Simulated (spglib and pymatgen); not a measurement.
An unreduced description of a crystal follows.

```
Dy7(TeIr)2
1.0
   -7.05904     5.72156   -12.81496
    7.52616    -2.05514    14.19462
    0.89029     4.98027    -7.89581
Dy Ir Te
7 2 2
Direct
  0.51040   0.92428   0.65213
  0.28757   0.07061   0.35947
  0.02581   0.07061   0.35947
  0.21766   0.92428   0.65213
  0.89194   0.28088   0.93893
  0.26252   0.28088   0.93893
  0.32781   0.65617   0.18835
  0.94213   0.58303   0.33463
  0.42093   0.58303   0.33463
  0.34857   0.41655   0.66759
  0.65253   0.31853   0.86363
```

**Question.** Reduce this cell to its standard setting and name the space group.

**Answer.** Orthorhombic, point group mm2, Pearson symbol oI22; the primitive cell holds 11 atoms. Sites, in one of the equivalent choices of origin:

Space group Imm2 (No. 44); a = 3.9452 Å, b = 15.7095 Å, c = 9.4554 Å, α = 90.00°, β = 90.00°, γ = 90.00°

| atom | site | symmetry | x | y | z |
|---|---|---|---|---|---|
| Dy | 4d | m.. | 0.0000 | 0.1853 | 0.1024 |
| Dy | 4d | m.. | 0.0000 | 0.1464 | 0.7459 |
| Dy | 2b | mm2 | 0.0000 | 0.5000 | 0.4777 |
| Dy | 4d | m.. | 0.5000 | 0.1309 | 0.3922 |
| Te | 2a | mm2 | 0.0000 | 0.0000 | 0.2381 |
| Te | 2b | mm2 | 0.0000 | 0.5000 | 0.1401 |
| Ir | 4d | m.. | 0.0000 | 0.2606 | 0.4046 |

Structure: Materials Project mp-567598, relaxed with DFT. By spglib and pymatgen, symprec 0.01 Å.
